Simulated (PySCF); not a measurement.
Gas-phase reaction: CH3NH2 + 2 CH4 + 2 S → (CH3)3N + 2 H2S

Method: PySCF energies plus ideal-gas RRHO corrections (1 bar). † marks an energy on the PBE0/def2-TZVP geometry and frequencies. MP2 freezes the core. Open shells (unrestricted): S (multiplicity 3); the rest are closed-shell singlets. Spin-orbit splitting is ignored; it lowers the true energy and changes the entropy of S. MP2 isn't extrapolated to the basis-set limit.

BLYP/def2-TZVP† gives ΔH°(298 K) = -417 kJ.

Task: What do MP2/def2-TZVPP†, ωB97M-V/def2-TZVP†, ωB97X-V/def2-TZVP† give?

Result: MP2/def2-TZVPP†: -450 kJ; ωB97M-V/def2-TZVP†: -474 kJ; ωB97X-V/def2-TZVP†: -477 kJ. For scale, ΔH°(298 K) is -417 kJ at this level, -474 kJ at ωB97M-V/def2-TZVP†, and runs from -637 to -149 kJ over the 19 levels computed.
